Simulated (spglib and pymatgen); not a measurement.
Space group I4₁/acd, origin choice 1 (No. 142); a = 11.4204 Å, b = 11.4204 Å, c = 18.6009 Å, α = 90.00°, β = 90.00°, γ = 90.00°

```csv
atom,site,symmetry,x,y,z
Cs,16e,.2.,0.2500,0.1410,0.1250
Cs,16f,..2,0.1204,0.1204,0.7500
Si,32g,1,0.0563,0.4103,0.2042
```

Q: Do the factor-group analysis of the Γ-point phonons.

A: Point group 4/mmm, 32 atoms in the primitive cell, 96 modes. Γ = 5A1g + 7A2g + 6B1g + 6B2g + 12Eg + 5A1u + 7A2u + 6B1u + 6B2u + 12Eu. Acoustic: A2u + Eu. IR active: 6A2u + 11Eu. Raman active: 5A1g + 6B1g + 6B2g + 12Eg. Silent: 7A2g + 5A1u + 6B1u + 6B2u. (Labels as in phonopy's character tables, standard setting.)

Structure: Materials Project mp-866482, relaxed with DFT. Analysis: spglib and pymatgen, 0.01 Å.
